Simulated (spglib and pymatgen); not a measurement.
Space group I-43m (No. 217); a = b = c = 9.421 Å, α = β = γ = 90.00°

```tsv
atom	site	symmetry	x	y	z
Sr	8c	.3m	0.1963	0.1963	0.1963
Al	12d	-4..	0.0000	0.2500	0.5000
S	2a	-43m	0.0000	0.0000	0.0000
O	24g	..m	0.1525	0.4525	0.1525
O	8c	.3m	0.4083	0.4083	0.4083
```

Question: Which lines does a powder of this crystal give with Cu Kα1 radiation (λ = 1.54056 Å)?

Answer: Simulated powder pattern, Cu Kα1, λ = 1.54056 Å (kinematic, ideal powder, no thermal factors, no anomalous dispersion; the 30 strongest lines at most, above 1 %, up to 2θ = 90°):

| 2θ (°) | I/Imax (%) | hkl |
|---|---|---|
| 18.82 | 16 | (200) |
| 23.11 | 100 | (211) |
| 26.74 | 21 | (220) |
| 29.97 | 17 | (310) |
| 32.91 | 22 | (222) |
| 35.63 | 33 | (321) |
| 38.18 | 3.1 | (400) |
| 40.59 | 97 | (411)+(330) |
| 45.10 | 3.0 | (332) |
| 47.22 | 10 | (422) |
| 49.28 | 9.8 | (431)+(510) |
| 55.10 | 5.1 | (440) |
| 56.94 | 20 | (530)+(433) |
| 58.75 | 13 | (442)+(600) |
| 60.53 | 35 | (532)+(611) |
| 62.27 | 2.4 | (620) |
| 65.68 | 2.1 | (622) |
| 67.35 | 7.6 | (631) |
| 69.00 | 6.4 | (444) |
| 70.64 | 9.1 | (550)+(543) |
| 72.25 | 1.6 | (640) |
| 73.85 | 18 | (721)+(633) |
| 75.44 | 3.7 | (642) |
| 80.15 | 4.6 | (651)+(732) |
| 83.24 | 8.5 | (741)+(811) |
| 84.78 | 10 | (820)+(644) |
| 87.85 | 3.3 | (822)+(660) |
| 89.39 | 7.1 | (750)+(831) |

The structure is the DFT-relaxed one (GGA, GGA+U or r2SCAN) of Materials Project entry mp-14161. Worked out with spglib and pymatgen to 0.01 Å.
